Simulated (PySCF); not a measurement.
Mg(SeH)(OSiH3) (H4MgOSeSi), SMILES [SiH3][O][Mg][SeH]. Heavy atoms are numbered as in [Mg:1]([SeH:2])[O:4][SiH3:5]. Hydrogens are named by the atom that carries them.

Coordinates come from a B3LYP-D3(BJ)/def2-SVP optimisation. The structure was generated by enumeration; whether it is a known compound was not checked. One conformer was computed; it need not be the lowest.

Level of theory: PBE/def2-TZVP run with PySCF.

ESP charges are fitted to the potential on shells at 1.4 to 2.0 van der Waals radii. Atomic charges (e), one atom of each kind:

| atom | ESP fit | Mulliken |
|---|---|---|
| Mg1 | 0.73 | (withheld) |
| Se2 (SeH) | -0.40 | (withheld) |
| H on Se2 | 0.09 | (withheld) |
| O4 | -0.41 | -0.58 |
| Si5 (SiH3) | 0.15 | 0.23 |
| H on Si5 | -0.06 | -0.05 |

Problem. Fill in the missing entries. (The exact figures need the calculation; the answer reports its results.)

Solution. 
- Mg1, Mulliken: 0.84
- Se2 (SeH), Mulliken: -0.46
- H on Se2, Mulliken: 0.13
